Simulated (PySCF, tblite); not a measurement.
Bond stretch in NaH, singlet.

Computed with: NEVPT2 = SC-NEVPT2 on CASSCF(2,2)/cc-pVDZ, all electrons correlated (PySCF); GFN2-xTB, 300 K electronic temperature (tblite); UKS-LDA (SVWN5) = unrestricted LDA (SVWN5)/cc-pVDZ in PySCF 2.14.0.

Energies are in eV, each relative to the lowest point of its own curve near equilibrium.

| R / Å | NEVPT2 | GFN2-xTB | UKS-LDA (SVWN5) |
|---|---|---|---|
| 1.40 | 1.114 | ? | 0.924 |
| 1.51 | 0.604 | 0.001 | 0.474 |
| 1.62 | 0.287 | 0.000 | 0.205 |
| 1.68 | 0.174 | ? | 0.114 |
| 1.78 | 0.055 | 0.097 | 0.026 |
| 1.85 | 0.014 | 0.159 | 0.002 |
| 1.89 | 0.002 | 0.197 | 0.000 |
| 1.96 | 0.000 | ? | 0.013 |
| 2.02 | 0.013 | 0.330 | 0.037 |
| 2.10 | 0.047 | 0.414 | 0.086 |
| 2.21 | 0.119 | 0.524 | 0.176 |
| 2.32 | 0.209 | ? | 0.283 |
| 2.54 | 0.421 | 0.842 | 0.527 |
| 2.82 | 0.704 | 1.160 | 0.849 |
| 3.13 | 0.987 | 1.496 | 1.174 |
| 3.43 | 1.204 | 1.793 | 1.413 |
| 3.79 | 1.383 | 2.109 | 1.618 |
| 4.19 | 1.494 | 2.403 | 1.772 |
| 4.64 | 1.552 | 2.662 | 1.885 |
| 5.16 | 1.578 | — | 1.965 |
| 5.74 | 1.589 | — | 2.016 |
| 6.62 | 1.593 | — | 2.054 |
| 7.64 | ? | — | ? |

Question: Some entries are withheld; supply them.

Answer: 
- 1.40, GFN2-xTB: 0.113
- 1.68, GFN2-xTB: 0.027
- 1.96, GFN2-xTB: 0.268
- 2.32, GFN2-xTB: 0.616
- 7.64, NEVPT2: 1.594
- 7.64, UKS-LDA (SVWN5): 2.071

Dashes: no converged value, or the column stops at the first point that the program doubted or that broke a chosen test of continuity, which isn't proof of a fault.

The unrestricted determinant behind UKS-LDA (SVWN5) is spin-contaminated at 3.13 to 7.64 Å (<S²> up to 0.9, against 0.00 for a pure singlet).
